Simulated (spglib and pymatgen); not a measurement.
Simulated powder pattern, Cu Kα1, λ = 1.54056 Å (kinematic, ideal powder, no thermal factors, no anomalous dispersion; the 14 strongest lines at most, above 1 %, up to 2θ = 90°):

```
2θ (°)  I/Imax (%)
------  ----------
25.95           28
26.35           18
27.48          100
28.11           24
30.63           78
30.99           41
31.02           24
35.33           18
38.81           24
38.91           28
39.68           36
47.69           33
51.18           19
56.71           16
```

### Question
To which candidate does the pattern belong?
A. KBa(AgTe2)2, I4mm (No. 107), a = b = 4.5914 Å, c = 24.7541 Å, α = β = γ = 90.00°
B. BaYAgSe3, Cmcm (No. 63), a = 4.2969 Å, b = 14.3423 Å, c = 10.8131 Å, α = β = γ = 90.00°
C. BaYAgTe3, Cmcm (No. 63), a = 4.5392 Å, b = 15.1899 Å, c = 11.5346 Å, α = β = γ = 90.00°
D. Ba2YAg5S6, C2/m (No. 12), a = 14.0767 Å, b = 4.2307 Å, c = 11.2692 Å, α = γ = 90.00°, β = 95.03°

### Answer
C, BaYAgTe3, Cmcm (No. 63), a = 4.5392 Å, b = 15.1899 Å, c = 11.5346 Å, α = β = γ = 90.00°

Other candidates: KBa(AgTe2)2, DFT-relaxed, Materials Project mp-1223499; BaYAgSe3, DFT-relaxed, Materials Project mp-6647; Ba2YAg5S6, DFT-relaxed, Materials Project mp-1104423.

Coordinates from mp-10337 of the Materials Project (computed, not measured). (spglib and pymatgen; tolerance 0.01 Å.)
